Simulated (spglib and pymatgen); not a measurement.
Simulated powder pattern, Fe Kα, λ = 1.93735 Å (kinematic, ideal powder, no thermal factors, no anomalous dispersion; the 14 strongest lines at most, above 1 %, up to 2θ = 90°):

```csv
2θ (°),I/Imax (%)
31.61,9.2
36.92,7.6
40.15,20
40.90,100
44.93,29
48.04,7.9
51.91,25
52.94,24
62.67,13
67.58,9.0
71.90,15
77.32,16
81.64,8.1
85.63,11
```

**Question.** Which structure gives this pattern?
(A) DyCoSn2, Cmcm (No. 63), a = 4.3462 Å, b = 18.5558 Å, c = 4.4268 Å, α = β = γ = 90.00°
(B) DySnAu, P6₃/mmc (No. 194), a = b = 4.7216 Å, c = 7.4109 Å, α = β = 90.00°, γ = 120.00°
(C) Tm6Co2Sn, Immm (No. 71), a = 9.2534 Å, b = 9.4796 Å, c = 9.6756 Å, α = β = γ = 90.00°
(D) Er6Co2Sn, Immm (No. 71), a = 9.4081 Å, b = 9.4678 Å, c = 9.7908 Å, α = β = γ = 90.00°

**Answer.** A, DyCoSn2, Cmcm (No. 63), a = 4.3462 Å, b = 18.5558 Å, c = 4.4268 Å, α = β = γ = 90.00°

Other candidates: Er6Co2Sn, DFT-relaxed, Materials Project mp-1213336; DySnAu, DFT-relaxed, Materials Project mp-1072501; Tm6Co2Sn, DFT-relaxed, Materials Project mp-1208052.

Coordinates from mp-20579 of the Materials Project (computed, not measured). Worked out with spglib and pymatgen to 0.01 Å.
